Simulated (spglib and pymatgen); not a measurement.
Space group I4/mmm (No. 139); a = b = 4.240 Å, c = 9.968 Å, α = β = γ = 90.00°

| atom | site | symmetry | x | y | z |
|---|---|---|---|---|---|
| Eu | 2b | 4/mmm | 0.0000 | 0.0000 | 0.5000 |
| Si | 4e | 4mm | 0.0000 | 0.0000 | 0.1241 |
| Pt | 4d | -4m2 | 0.0000 | 0.5000 | 0.2500 |

Decompose the zone-centre vibrations into irreducible representations and say which are IR or Raman active.

Point group 4/mmm, 5 atoms in the primitive cell, 15 modes. Γ = A1g + B1g + 2Eg + 3A2u + 3Eu. Acoustic: A2u + Eu. IR active: 2A2u + 2Eu. Raman active: A1g + B1g + 2Eg. Silent: none. (Labels as in phonopy's character tables, standard setting.)

Coordinates from mp-1076931 of the Materials Project (computed, not measured). Worked out with spglib and pymatgen to 0.01 Å.
